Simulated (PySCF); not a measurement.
C₂H₆As, SMILES C[As]C, multiplicity 2.

Coordinates come from a PBE-D3(BJ)/def2-SVP optimisation. The isomer is the one that the SMILES or the coordinates give; other isomers of the formula were not compared.

Computed with PBE-D3(BJ)/def2-SVP (PySCF).

Frequencies are harmonic and unscaled.

Problem. List the normal modes with their intensities. (The exact figures need the calculation; the answer reports its results.)

Solution. 
```
mode  ν (cm⁻¹)  IR (km/mol)  moving atoms (share of kinetic energy)
----  --------  -----------  --------------------------------------
1          115          0.0                                  H 98 %
2          140          0.1                                  H 94 %
3          215          0.3                 C 52 %, H 36 %, As 13 %
4          563          8.5                 C 70 %, H 16 %, As 14 %
5          566         22.3                 C 66 %, As 18 %, H 16 %
6          717          4.1                          H 85 %, C 14 %
7          729          0.0                          H 86 %, C 14 %
8          747          2.4                          H 86 %, C 14 %
9          874         24.7                          H 75 %, C 23 %
10        1196          0.1                          H 83 %, C 17 %
11        1214          2.5                          H 84 %, C 16 %
12        1372          7.3                                  H 95 %
13        1374          0.0                                  H 95 %
14        1385          2.4                                  H 96 %
15        1389         17.6                                  H 95 %
16        2963          9.1                                  H 97 %
17        2964          8.3                                  H 97 %
18        3060         11.0                           H 91 %, C 9 %
19        3061          0.0                          H 90 %, C 10 %
20        3089          2.6                          H 90 %, C 10 %
21        3089          7.0                          H 90 %, C 10 %
```
